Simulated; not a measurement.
# Structural relaxation of random alloy of the zinc-blende InAs-InSb line, x = 0.875 (64 atoms)

Wanted: the relaxed structure of random alloy of the zinc-blende InAs-InSb line, x = 0.875 (64 atoms) and its electronic structure.

Method: Kohn-Sham DFT, PBE, PAW (set soft_2), plane waves.

### Step 1. The starting structure

The cell holds 64 atoms: 32 In, 28 Sb and 4 As. Its edges and angles: a = 13.150 Å, b = 13.150 Å, c = 13.150 Å, α = 90.0°, β = 90.0°, γ = 90.0°. It derives from InAs (zinc-blende InAs-InSb) and InSb, repeated 2×2×2. Zinc-blende InAs-InSb: 64 atoms, 28 of 32 As sites given to Sb at random, cell and internal coordinates interpolated linearly between the end members (Vegard's rule); not relaxed, displaced by a Gaussian of 0.02 Å. Lattice constants are starting values near those of PBE.

Limits known from the start: The host structure and its lattice constant were typed by rule, without a check against the phase diagram. Spin–orbit coupling is left out, which matters for the levels of the heavy elements.

### Step 2. Single point at the start

A single point comes first, to see the forces before anything moves.

The input, input.yaml:

```yaml
crystal:
  lattice:
    - [13.15, 0.0, 0.0]
    - [0.0, 13.15, 0.0]
    - [0.0, 0.0, 13.15]
  atoms:
    - { symbol: In, position: [0.00247, 0.99907, 0.9992] }
    - { symbol: Sb, position: [0.12337, 0.12632, 0.1215] }
    - { symbol: In, position: [0.00265, 0.24884, 0.25049] }
    - { symbol: As, position: [0.12462, 0.37722, 0.37187] }
    - { symbol: In, position: [0.24951, 0.99942, 0.25172] }
    - { symbol: As, position: [0.37333, 0.12474, 0.37366] }
    - { symbol: In, position: [0.25006, 0.25089, 0.99833] }
    - { symbol: Sb, position: [0.37674, 0.37637, 0.12576] }
    - { symbol: In, position: [0.00137, 0.99896, 0.49981] }
    - { symbol: Sb, position: [0.12358, 0.12459, 0.62581] }
    - { symbol: In, position: [0.99895, 0.2494, 0.74895] }
    - { symbol: Sb, position: [0.12371, 0.37398, 0.87498] }
    - { symbol: In, position: [0.2483, 0.00036, 0.75252] }
    - { symbol: Sb, position: [0.37613, 0.12471, 0.87365] }
    - { symbol: In, position: [0.24886, 0.25257, 0.50008] }
    - { symbol: Sb, position: [0.37403, 0.37529, 0.62819] }
    - { symbol: In, position: [0.00018, 0.50094, 0.00046] }
    - { symbol: Sb, position: [0.12446, 0.62326, 0.12447] }
    - { symbol: In, position: [0.99968, 0.75089, 0.25128] }
    - { symbol: Sb, position: [0.12642, 0.87543, 0.37635] }
    - { symbol: In, position: [0.24885, 0.50191, 0.25078] }
    - { symbol: Sb, position: [0.37455, 0.62574, 0.37489] }
    - { symbol: In, position: [0.25172, 0.75231, 0.00332] }
    - { symbol: Sb, position: [0.37288, 0.8728, 0.12423] }
    - { symbol: In, position: [0.00024, 0.50133, 0.50048] }
    - { symbol: Sb, position: [0.12192, 0.62453, 0.62626] }
    - { symbol: In, position: [0.00035, 0.75116, 0.74966] }
    - { symbol: Sb, position: [0.12469, 0.87528, 0.87562] }
    - { symbol: In, position: [0.2503, 0.50018, 0.74898] }
    - { symbol: Sb, position: [0.37557, 0.62519, 0.87672] }
    - { symbol: In, position: [0.25182, 0.75028, 0.49943] }
    - { symbol: Sb, position: [0.37403, 0.87564, 0.62512] }
    - { symbol: In, position: [0.49948, 7.0e-05, 0.99906] }
    - { symbol: As, position: [0.62606, 0.12432, 0.12686] }
    - { symbol: In, position: [0.50061, 0.2509, 0.24833] }
    - { symbol: Sb, position: [0.62526, 0.37613, 0.37355] }
    - { symbol: In, position: [0.7496, 5.0e-05, 0.24791] }
    - { symbol: Sb, position: [0.87548, 0.12629, 0.37369] }
    - { symbol: In, position: [0.75053, 0.248, 0.99994] }
    - { symbol: Sb, position: [0.87254, 0.37671, 0.12562] }
    - { symbol: In, position: [0.49996, 0.99882, 0.50194] }
    - { symbol: As, position: [0.62799, 0.12217, 0.62688] }
    - { symbol: In, position: [0.50248, 0.25051, 0.74818] }
    - { symbol: Sb, position: [0.62631, 0.37472, 0.87408] }
    - { symbol: In, position: [0.74813, 0.00084, 0.75121] }
    - { symbol: Sb, position: [0.87405, 0.12579, 0.87326] }
    - { symbol: In, position: [0.75122, 0.25007, 0.49972] }
    - { symbol: Sb, position: [0.87485, 0.37632, 0.62614] }
    - { symbol: In, position: [0.50081, 0.50021, 0.00012] }
    - { symbol: Sb, position: [0.62594, 0.62535, 0.12604] }
    - { symbol: In, position: [0.49953, 0.7463, 0.25158] }
    - { symbol: Sb, position: [0.62833, 0.87567, 0.37485] }
    - { symbol: In, position: [0.74979, 0.49982, 0.25003] }
    - { symbol: Sb, position: [0.87329, 0.62421, 0.37348] }
    - { symbol: In, position: [0.75038, 0.74955, 0.00075] }
    - { symbol: Sb, position: [0.87473, 0.8765, 0.12532] }
    - { symbol: In, position: [0.50333, 0.49712, 0.49902] }
    - { symbol: Sb, position: [0.62637, 0.62885, 0.62462] }
    - { symbol: In, position: [0.50007, 0.74966, 0.75203] }
    - { symbol: Sb, position: [0.62456, 0.87603, 0.87451] }
    - { symbol: In, position: [0.74806, 0.50048, 0.75077] }
    - { symbol: Sb, position: [0.87697, 0.62483, 0.87406] }
    - { symbol: In, position: [0.75086, 0.75037, 0.50043] }
    - { symbol: Sb, position: [0.87489, 0.87676, 0.62556] }
kpoints:
  mp_grid: { grid: [2, 2, 2] }
hamiltonian:
  xc: pbe
scf:
  occupations: { method: fermi_dirac, width: 0.1 }
output:
  forces: true
```

Run with:

```
$ dft run input.yaml --threads 6 --pin off --max-ram 76800MiB --backend cuda --events-out ev --progress --plain --runs-dir out
```

Numbers of over 12 decimals in the logs are rounded to 6 here.

What it wrote:

```text
Engine: dft, x86_64-unknown-linux-gnu
Pseudopotentials: kind: paw
Pseudopotential: In, paw, valence charge 13, recommended cutoff 420 eV (normal), In.paw
Pseudopotential: Sb, paw, valence charge 15, recommended cutoff 420 eV (normal), Sb.paw
Pseudopotential: As, paw, valence charge 15, recommended cutoff 420 eV (normal), As.paw
[... 5 lines on functional and potentials left out ...]
concurrent solve slots: 4 of 6 are kept, ahead of what memory takes: no pass of the eigensolver takes more rounds on 4
device memory: the entry about to start is reckoned to put 27.4 GiB on a device that reports 71.1 GiB free
GPU FFT provider: cuFFT
GPU libraries: cuBLAS 13.8.2, cuFFT 12.4.0, cuSOLVER 12.3.4
Crystal: 64 atoms, lattice volume = 2273.931 Å³
Basis set: ecut = 420 eV, 44299 PW (Γ), exchange–correlation on 180×180×180 points (8 copies of the dense FFT grid, shifted against one another)
Bands: 512, of which v1, the nominal top of the filled ones, is band 448 counted from 1 (447 counted from 0)
Symmetry: 1 space group operations
Space group: P1 (ITA 1), of the structure as read, at distance tolerance 1.3e-4 Å
k-points: 8
[... 7 lines on functional and potentials left out ...]
Initial density: superposition of atomic densities (neutral atoms: chi_scale 0, normalization atom), corrected by the library's trained network
Initial wavefunctions: pseudopotential atomic-orbital guess
GPU buffer pool allocated for 729000 grid points (all kernels)
GPU transforms: local potential and band sums: pruned to the plane-wave sphere, on 90×90×90
Functional: x = pbe(κ = 0.804, μ = 0.219515), c = pbe(β = 0.066725)
SCF iter   1: F=—  HF=-380128.940903 eV  |F-HF|=—  |Δ(HF+E_count)|=         —  Δρ=1.77e-3  dr2=1.83e-1  ethr=1.77e-3  ⟨swp⟩=6.0  Hψ=15093  notcnv=0  defer=11
preconditioner: auto → LDOS  [insulator: Δε(μ)=0.331 eV  Ē_g=12.523 eV  σ=0.100 eV  W_gap=0.63  n_scr=460 (ndim 8)  ℏωp=18.7 eV  f_vac=0.128  D(μ)=2.97/eV (n_scr^D=6)  ε∞_Penn≈3.2  β→1.0]
SCF iter   2: F=—  HF=-380128.929798 eV  |F-HF|=—  |Δ(HF+E_count)|=   1.11e-2  Δρ=2.05e-3  dr2=2.75e-1  ethr=2.04e-5  ⟨swp⟩=3.0  Hψ=11142  notcnv=0  defer=42
preconditioner: auto → Resta (q_TF=auto, 2.336 Å⁻¹)  ε∞=3.3  [insulator: Δε(μ)=0.376 eV  Ē_g=12.458 eV  σ=0.100 eV  W_gap=0.67  n_scr=460 (ndim 8)  ℏωp=18.7 eV  f_vac=0.119  D(μ)=2.75/eV (n_scr^D=0)  ε∞_Penn≈3.3  β→0.5]
SCF iter   3: F=—  HF=-380128.849275 eV  |F-HF|=—  |Δ(HF+E_count)|=   8.05e-2  Δρ=4.78e-4  dr2=7.79e-3  ethr=2.04e-5  ⟨swp⟩=2.0  Hψ=6338  notcnv=0  defer=42
SCF iter   4: F=—  HF=-380128.850709 eV  |F-HF|=—  |Δ(HF+E_count)|=   1.43e-3  Δρ=2.03e-4  dr2=2.10e-3  ethr=8.69e-7  ⟨swp⟩=2.0  Hψ=7651  notcnv=0  defer=42
SCF iter   5: F=—  HF=-380128.849347 eV  |F-HF|=—  |Δ(HF+E_count)|=   1.36e-3  Δρ=1.31e-4  dr2=3.18e-4  ethr=2.35e-7  ⟨swp⟩=2.0  Hψ=7651  notcnv=0  defer=42
SCF iter   6: F=—  HF=-380128.848142 eV  |F-HF|=—  |Δ(HF+E_count)|=   1.20e-3  Δρ=5.18e-5  dr2=1.77e-4  ethr=3.55e-8  ⟨swp⟩=2.2  Hψ=7491  notcnv=0  defer=42
SCF iter   7: F=—  HF=-380128.848049 eV  |F-HF|=—  |Δ(HF+E_count)|=   9.37e-5  Δρ=2.16e-5  dr2=9.86e-6  ethr=1.98e-8  ⟨swp⟩=2.0  Hψ=7531  notcnv=0  defer=42
SCF iter   8: F=—  HF=-380128.855795 eV  |F-HF|=—  |Δ(HF+E_count)|=   7.75e-3  Δρ=6.09e-6  dr2=1.27e-6  ethr=1.10e-9  ⟨swp⟩=2.0  Hψ=7693  notcnv=0  defer=30
SCF iter   9: F=—  HF=-380128.855797 eV  |F-HF|=—  |Δ(HF+E_count)|=   1.52e-6  Δρ=3.04e-6  dr2=2.93e-7  ethr=1.41e-10  ⟨swp⟩=2.0  Hψ=7651  notcnv=0  defer=30
SCF iter  10: F=-380128.855797 eV  HF=-380128.855797 eV  |F-HF|=2.34e-8  |Δ(HF+E_count)|=   1.02e-7  Δρ=7.62e-7  dr2=6.06e-8  ethr=1.12e-11  ⟨swp⟩=4.0  Hψ=12174  notcnv=0
SCF 1 converged in 10 iterations: F = -380128.855797 eV  dr2 = 6.06e-8
  greatest PAW one-centre occupation: 0.999 electrons in one spin orbital (limit 2), on the As atom at site 5 (counted from 0), in its partial waves of l = 2
SCF converged after 10 iterations
Free energy (F): -380128.855797 eV
Harris-Foulkes:  -380128.855797 eV  (|F-HF|=2.34e-8)
Internal energy: -380128.742030 eV  (E = F + TS)
E sigma→0 (E₀):  -380128.798913 eV
Entropy (-TS):   -0.113767 eV (-1.778 meV/atom)
Fermi energy:    6.708862 eV
--- Per-component energies (eV) ---
  E_band       = -9192.091654
  E_kinetic    = 13959.252789
  E_local      = -105596.136466  (includes V_loc(G=0)·N_el)
  E_nonlocal   = 19219.489620
  E_hartree    = 46030.952889
  E_xc         = -11061.368407
  E_vxc        = -6160.809250  (∫ρ·V_xc dr)
  E_paw        = -268434.141944  (= ΣΔE_a)
  E_vpaw       = -22675.791493  (= ΣTr[D̂ρ^β])
  E_aug_tail   = 0.000818  (compensation charges beyond the density's cutoff)
  E_ewald      = -74246.791329
  E_smearing   = -0.113767  (= −TS)
  E_closure    = 0.000000  (closes the sum)
  Σ components = -380128.855797   (vs F -380128.855797, Δ=0.00e0)
--- Forces (eV/Å), atoms counted from 1 ---
  atom   1  In    -0.37173148     0.10560061    -0.04869514
  atom   2  Sb     0.33544123    -0.10006086     0.27332104
  atom   3  In     0.18268794     0.64243479     0.23942962
  atom   4  As     0.02994397    -0.06765448     0.21687713
  atom   5  In     0.36826045     0.56400531     0.11573085
  atom   6  As     0.14860071     0.08842483     0.11120386
  atom   7  In     0.16877471     0.02594966     0.07093828
  atom   8  Sb    -0.27228569    -0.05761768    -0.09045076
  atom   9  In    -0.17093098     0.13494751    -0.02563810
  atom  10  Sb     0.13826015     0.05079101    -0.11489586
  atom  11  In     0.00468858     0.09000617     0.02789012
  atom  12  Sb     0.03631396     0.13562230    -0.08827267
  atom  13  In     0.09459181     0.00327286    -0.17387455
  atom  14  Sb     0.01556164     0.15695377     0.03266573
[...]
atom  63  In     0.16752878     0.07899323    -0.05904448
  atom  64  Sb    -0.03084801    -0.03447262    -0.01166506
  max |Σ_I F_I| component: 2.10e-5 eV/Å
```

It took 6.5 s on 1 × NVIDIA H100 80GB HBM3 with 6 threads of AMD EPYC 7R13 (Zen 3), shared host; peak memory 1.6 GiB.

The column dr2 measures how far the density is from self-consistency, as an energy; F and HF (Harris–Foulkes) agree once it is small.

That memory is the host's; the program planned up to 27.4 GiB on the GPU.

Read from the output:

* free energy: -380128.8558 eV
* free energy per atom: -5939.5134 eV/atom
* SCF cycles: 10
* r.m.s. force component: 0.2475 eV/Å
* longest force: 0.9533 eV/Å
* Fermi energy: 6.709 eV

The r.m.s. force component of 0.25 eV/Å sets the starting point.

Length of the force by element:

```
element  coordination  atoms  mean length of the force (eV/Å)  spread   least   most
     As           all      4                             0.26  0.0723   0.206  0.384
     In           all     32                            0.447   0.279  0.0837  0.953
     Sb           all     28                            0.272   0.136  0.0477  0.714
```

### Step 3. Cell and atoms relaxed

Cell and atoms are freed together, to release stress as well as forces.

Changes to input.yaml since step 2:

```diff
@@ -15 +15,5 @@
   forces: true
+relax:
+  f_tol: 0.04
+  max_steps: 150
+  cell: {}
```

What it wrote:

```text
[...]
GPU FFT provider: cuFFT
GPU libraries: cuBLAS 13.8.2, cuFFT 12.4.0, cuSOLVER 12.3.4
Crystal: 64 atoms, lattice volume = 2273.931 Å³
Basis set: ecut = 420 eV, 44299 PW (Γ), exchange–correlation on 180×180×180 points (8 copies of the dense FFT grid, shifted against one another)
Bands: 538, of which v1, the nominal top of the filled ones, is band 448 counted from 1 (447 counted from 0)
Symmetry: 1 space group operations
[...]
k-points: 8
[...]
GPU buffer pool allocated for 729000 grid points (all kernels)
[...]
SCF iter   1: F=—  HF=-380128.939048 eV  |F-HF|=—  |Δ(HF+E_count)|=         —  Δρ=1.76e-3  dr2=1.82e-1  ethr=1.77e-3  ⟨swp⟩=6.0  Hψ=16104  notcnv=0  defer=41
[...]
SCF iter  10: F=-380128.855797 eV  HF=-380128.855797 eV  |F-HF|=2.81e-8  |Δ(HF+E_count)|=   9.28e-8  Δρ=7.83e-7  dr2=7.14e-8  ethr=1.12e-11  ⟨swp⟩=4.0  Hψ=12250  notcnv=0
SCF 1 converged in 10 iterations: F = -380128.855797 eV  dr2 = 7.14e-8
[...]
relax step   1: F+E_penalty+E_count = -380128.85579697 eV  Δ(F+E_penalty+E_count) = +0.000e0 eV  max|allowed force component| = 9.465e-1 eV/Å  Δτ_max = 0.0000 Å  P = +0.286 GPa  Ω = 2273.931 Å³  (10 SCF iters, dr2 threshold 1.00e-7 eV, accepted)
[...]
relax step   2: F+E_penalty+E_count = -380129.73183354 eV  Δ(F+E_penalty+E_count) = -8.760e-1 eV  max|allowed force component| = 2.839e-1 eV/Å  Δτ_max = 0.1949 Å  P = -0.216 GPa  Ω = 2294.744 Å³  energy of the carried Pulay correction = -3.937e-3 eV  (7 SCF iters, dr2 threshold 6.40e-6 eV, accepted)
[...]
relax step   3: F+E_penalty+E_count = -380129.85705609 eV  Δ(F+E_penalty+E_count) = -1.252e-1 eV  max|allowed force component| = 2.816e-2 eV/Å  Δτ_max = 0.0434 Å  P = -0.021 GPa  Ω = 2281.449 Å³  energy of the carried Pulay correction = -1.426e-3 eV  (7 SCF iters, dr2 threshold 5.04e-6 eV, accepted)
[...]
relax step   4: F+E_penalty+E_count = -380129.85824653 eV  Δ(F+E_penalty+E_count) = -1.190e-3 eV  max|allowed force component| = 2.815e-2 eV/Å  Δτ_max = 0.0000 Å  P = -0.021 GPa  Ω = 2281.449 Å³  stress off target by 3.52e-2 GPa  SCF on the basis re-selected at this cell (its energy is not comparable with the rows above)  (6 SCF iters)
basis re-selected at this cell: Δ(F+E_penalty+E_count) = -1.190e-3 eV, ΔP = -0.001 GPa vs the last step (what re-selecting the basis moved, of the pressure what is left beyond the Pulay correction that the steps carried, after the strain that the cell walked since its last selection, [...]
SCF converged after 6 iterations
Free energy (F): -380129.858247 eV
[...]
Internal energy: -380129.738075 eV  (E = F + TS)
E sigma→0 (E₀):  -380129.798161 eV
Entropy (-TS):   -0.120172 eV (-1.878 meV/atom)
Fermi energy:    6.677228 eV
[...]
--- Forces (eV/Å), atoms counted from 1 ---
  atom   1  In     0.00445596     0.02798678    -0.00046329
  atom   2  Sb    -0.01298653    -0.00512003     0.00663025
  atom   3  In    -0.00299154    -0.01087859     0.00161493
  atom   4  As     0.00759284     0.00592220     0.00687950
  atom   5  In     0.01191573     0.01139647     0.01124848
  atom   6  As    -0.00121094     0.00511669     0.00396059
  atom   7  In    -0.01064776    -0.01166228    -0.00308581
  atom   8  Sb     0.01410309     0.00045151     0.01522648
  atom   9  In    -0.00432037     0.01145906     0.00713832
  atom  10  Sb     0.00852768     0.01361656    -0.00206933
  atom  11  In    -0.00232055    -0.01974326     0.00190871
  atom  12  Sb     0.00451279     0.00815067     0.00175067
  atom  13  In    -0.01023808     0.01257430    -0.00470217
  atom  14  Sb     0.01295043    -0.00739331     0.00157814
[...]
atom  63  In    -0.00687146    -0.00911345    -0.01304072
  atom  64  Sb    -0.00272121    -0.00697113     0.00063500
  max |Σ_I F_I| component: 6.21e-7 eV/Å
--- Stress (GPa, compression-positive) ---
       -0.018367      -0.011397       0.008670
       -0.011397      -0.027503      -0.005842
        0.008670      -0.005842      -0.018330
  P = ⅓ Tr σ = -0.0214 GPa (-0.214 kbar)
--- Band table (eV; the first three rows and the last of 8) ---
[...]
--- Relaxed structure (3 steps of the walk, 3 accepted, 1 SCFs on fresh bases) ---
  F+E_penalty+E_count = -380129.85824653 eV   max|allowed force component| = 2.815e-2 eV/Å   (the final SCF, on the basis selected at the relaxed cell)
  cell:  # Å, volume = 2281.4488 Å³
    - [13.161656, 0.00284816, -0.00175195]
    - [0.00284816, 13.168452, 0.00101839]
    - [-0.00175195, 0.00101839, 13.163321]
  atoms:
    - { symbol: In, position: [-0.000238918, 1.001244, 1.000717] }
    - { symbol: Sb, position: [0.127278, 0.126853, 0.128302] }
    - { symbol: In, position: [0.00579077, 0.255833, 0.256670] }
    - { symbol: As, position: [0.127440, 0.372436, 0.375144] }
[...]
- { symbol: Sb, position: [0.873168, 0.877843, 0.625198] }
```

The job ended after 17 s (1 × NVIDIA H100 80GB HBM3 with 6 threads; peak memory 1.9 GiB; 49 s of CPU time).

That memory is the host's; the program planned up to 27.9 GiB on the GPU.

The program notes that the band table was not solved further than the SCF left it.

The steps of the relaxation:

```
step  energy less that of the first step (eV)  largest force component (eV/Å)  pressure (GPa)  volume (Å³)
   1                                   0.0000                          0.9465            0.29      2273.93
   2                                  -0.8760                          0.2839           -0.22      2294.74
   3                                  -1.0013                          0.0282           -0.02      2281.45
  4*                                  -1.0025                          0.0282           -0.02      2281.45
```

Relaxation steps marked * repeat the geometry before them on a plane-wave basis chosen anew for their cell, so energy and pressure can jump there.

```
     cell as run  before   after  change
           a (Å)  13.150  13.162  +0.1 %
           b (Å)  13.150  13.168  +0.1 %
           c (Å)  13.150  13.163  +0.1 %
           β (°)   90.00   90.02  +0.0 %
           γ (°)   90.00   89.98  -0.0 %
volume (Å³/atom)   35.53   35.65  +0.3 %
```

The atoms that moved most (Å, as changes of fractional coordinates times the final cell):

```
atom      dx      dy      dz  length
In41  -0.012   0.178  -0.032   0.181
In25   0.084  -0.123  -0.088   0.173
In15   0.039  -0.029  -0.157   0.164
 In5   0.106   0.102   0.072   0.164
In35  -0.014  -0.153   0.030   0.156
In33   0.083   0.081   0.098   0.152
In45  -0.079   0.074  -0.105   0.150
In39  -0.090  -0.052   0.103   0.146
```

The relaxation changed the energy by -15.7 meV/atom, and atoms moved by 0.083 Å r.m.s., 0.18 Å at most.

(Part 1 of 3 ends here.)

[Logs are printed without paths, hosts, clocks, repeated set-up lines and the standing remarks that a program may print on its own settings, such as how far it seeks lower states.]

[Hosts, paths, dates, database ids (printed as entryN), source tags and the programs' standing remarks are cut or masked in the printed files.]
